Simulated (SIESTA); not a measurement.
Worked example: self-consistent single point of TlCl (P1, 2 atoms in the cell) in SIESTA.

Computed with GGA PBE, numerical atomic orbitals DZP, PseudoDojo PBE standard norm-conserving potentials (rewritten from UPF to PSML) run with SIESTA 5.4.2.

The change in words: atoms moved at random. Reference geometry:
```
TlCl
1.0
    3.84000     0.00000     0.00000
    0.00000     3.84000     0.00000
    0.00000     0.00000     3.84000
Tl Cl
1 1
Direct
  0.00000   0.00000   0.00000
  0.50000   0.50000   0.50000
```

Reference input (self-consistent single point, DFT, GGA PBE, numerical atomic orbitals DZP, PseudoDojo PBE standard norm-conserving potentials (rewritten from UPF to PSML)): XC.functional = GGA; XC.authors = PBE; potentials = PseudoDojo PBE standard; PAO.BasisSize = DZP; PAO.EnergyShift = 0.01 Ry; MeshCutoff = 300 Ry; kgrid.MonkhorstPack = 7 7 7; OccupationFunction = FD; ElectronicTemperature = 20 meV; MaxSCFIterations = 150; SCF.Mixer.Method = Broyden; SCF.Mixer.Weight = 0.2. This run's input differs from it in these lines:

```diff
@@ -18,4 +18,4 @@
 %block AtomicCoordinatesAndAtomicSpecies
-     0.000000000    0.000000000    0.000000000  1
-     1.920000000    1.920000000    1.920000000  2
+     0.017410560    0.023109120   -0.003690240  1
+     1.902589440    1.896890880    1.923690240  2
 %endblock AtomicCoordinatesAndAtomicSpecies
```

The program printed (abridged):

```
        iscf     Eharris(eV)        E_KS(eV)     FreeEng(eV)     dDmax    Ef(eV) dHmax(eV)
   scf:    1    -2098.137134    -2094.793761    -2094.793761  0.515688 -3.976545  4.286981
   scf:    2    -2095.451395    -2095.146950    -2095.146950  0.072404 -3.695865  2.783690
   scf:    3    -2095.433412    -2095.331388    -2095.331388  0.095890 -3.408738  0.639291
   scf:    4    -2095.348274    -2095.343022    -2095.343022  0.033508 -3.599580  0.156816
   scf:    5    -2095.344337    -2095.343949    -2095.343949  0.003742 -3.556391  0.014760
   [... 2 lines left out ...]
   scf:    8    -2095.343966    -2095.343963    -2095.343963  0.000276 -3.557924  0.003990
   scf:    9    -2095.343964    -2095.343964    -2095.343964  0.000140 -3.557549  0.002882
   scf:   10    -2095.343965    -2095.343964    -2095.343964  0.000117 -3.556551  0.000840
   scf:   11    -2095.343964    -2095.343964    -2095.343964  0.000032 -3.556546  0.000496
SCF Convergence by DM+H criterion
max |DM_out - DM_in|         :     0.0000316946
max |H_out - H_in|      (eV) :     0.0004957203
SCF cycle converged after 11 iterations

Using DM_out to compute the final energy and forces

siesta: E_KS(eV) =            -2095.3440

siesta: E_KS - E_eggbox =     -2095.3440

siesta: Atomic forces (eV/Ang):
     1   -0.011915   -0.014155    0.002128
     2    0.013430    0.017791   -0.002884
   Tot    0.001514    0.003636   -0.000756
   Max    0.017791
   Res    0.011917    sqrt( Sum f_i^2 / 3N )
   Max    0.017791    constrained

Stress tensor Voigt[x,y,z,yz,xz,xy] (kbar):       -7.43       -7.60       -7.18        0.02       -0.03       -0.17
(Free)E + p*V (eV/cell)    -2095.0823
Target enthalpy (eV/cell)    -2095.3440

siesta: Program's energy decomposition (eV):
siesta: FreeEng =     -2095.343964

   [... lines left out ...]
siesta:    -0.004637   -0.000107   -0.000016
siesta:    -0.000107   -0.004743    0.000015
siesta:    -0.000016    0.000015   -0.004481

siesta: Cell volume =         56.623104 Ang**3

siesta: Pressure (static):
siesta:                Solid            Molecule  Units
siesta:           0.00005032          0.00004718  Ry/Bohr**3
siesta:           0.00462059          0.00433219  eV/Ang**3
siesta:           7.40299967          6.94093242  kBar
```

The run converged in 11 iterations. Against the reference run the free energy is nearly the same (within 1 meV/atom), the pressure hardly changes (0.69 to 0.74 GPa), the largest force goes from 0.000 to 0.022 eV/Å and the gap on the mesh hardly changes (2.556 to 2.557 eV).

The starting cell has typed, rounded lattice constants, without a prior relaxation at this level. For this run, on top of that: atoms moved at random. Spin-orbit coupling is off. Values carry the incompleteness of an atom-centred basis.
